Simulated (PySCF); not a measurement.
Gas-phase reaction: N + SiHCl3 + H = SiCl3NH2

Computed with PySCF and rigid-rotor harmonic-oscillator thermochemistry at 1 bar. † marks an energy on the PBE0/def2-TZVP geometry and frequencies. Open shells (unrestricted): N (multiplicity 4), H (multiplicity 2); the rest are closed-shell singlets. SiCl3NH2: computed as isolated molecules; such fragments, hydroxides, amides, oligomers or adducts are transient or little studied in the gas.

ωB97X-V/def2-TZVP† gives ΔH°(298 K) = -799 kJ.

Task: What do PBE0/def2-QZVP†, PBE0/def2-SVP†, LDA/def2-TZVP† give?

Result: PBE0/def2-QZVP†: -796 kJ; PBE0/def2-SVP†: -784 kJ; LDA/def2-TZVP†: -940 kJ. For scale, ΔH°(298 K) is -799 kJ at this level, -802 kJ at ωB97M-V/def2-TZVP†, and runs from -1121 to -447 kJ over the 20 levels computed.
